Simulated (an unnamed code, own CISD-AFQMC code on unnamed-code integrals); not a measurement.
CH2, SMILES `[CH2]` (lower triplet) (charge 0, multiplicity 3). This triplet lies 0.39 eV below the relaxed singlet at the level composite: frozen-core CCSD(T) with HF/cc-pV5Z and the correlation energy extrapolated as X^-3 from cc-pVQZ and cc-pV5Z, plus full CI minus CCSD(T) in cc-pVDZ // PBE0-D3(BJ)/def2-TZVP (unnamed code).

Z-matrix (Å, degrees):
```
C
H 1 1.0790
H 1 1.0790 2 134.78
```
Charge 0, spin multiplicity 3.

Frozen-core correlation energies in cc-pVTZ at a geometry from PBE0-D3(BJ)/def2-TZVP, on an HF energy of -38.93760 Ha (<S^2> = 2.02). Wave-function levels are from the unnamed code, the walk from an own CISD-AFQMC code on the unnamed code integrals (time step 0.005/Ha, trial state from CCSD amplitudes, largest double 0.03).

```tsv
level	correlation energy (mHa)
MP2	-117.8
CCSD	-136.8
CCSD(T)	-140.2
CCSDT(Q)	-140.8
```

What correlation energy does phaseless AFQMC give, and where does it lie among these levels?

-140.7 ± 0.1 mHa (one standard error). AFQMC minus each level: MP2 -22.9 mHa, CCSD -3.9 mHa, CCSD(T) -0.5 mHa, CCSDT(Q) +0.1 mHa.
